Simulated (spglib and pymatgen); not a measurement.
## Y2Si5Rh3 structure problem

```
Y2Si5Rh3
1.0
    5.54040    -5.88033     0.00000
    5.54040     5.88033     0.00000
   -2.67643     0.00000     4.99543
Y Si Rh
4 10 6
Direct
  0.59903   0.86615   0.73840
  0.40097   0.13385   0.26160
  0.13385   0.40097   0.76160
  0.86615   0.59903   0.23840
  0.22426   0.77574   0.75000
  0.77574   0.22426   0.25000
  0.48851   0.51149   0.75000
  0.51149   0.48851   0.25000
  0.78883   0.21117   0.75000
  0.21117   0.78883   0.25000
  0.05633   0.26569   0.16052
  0.94367   0.73431   0.83948
  0.73431   0.94367   0.33948
  0.26569   0.05633   0.66052
  0.25930   0.53826   0.37386
  0.74070   0.46174   0.62614
  0.46174   0.74070   0.12614
  0.53826   0.25930   0.87386
  0.00229   0.99771   0.25000
  0.99771   0.00229   0.75000
```

Question: Give the reciprocal lattice vectors (with 2π) and the volume of the Brillouin zone.

Answer: rows in 1/Å:
```
 0.5670  -0.5343   0.3038
 0.5670   0.5343   0.3038
 0.0000   0.0000   1.2578
```

Zone volume 0.7621 Å⁻³.

Question: Reduce the Γ-centred 5×5×7 Monkhorst–Pack mesh by symmetry and time reversal: how many points are left?

Answer: 54 of 175.

The structure is the DFT-relaxed one (GGA, GGA+U or r2SCAN) of Materials Project entry mp-9882. Analysis: spglib and pymatgen, 0.01 Å.
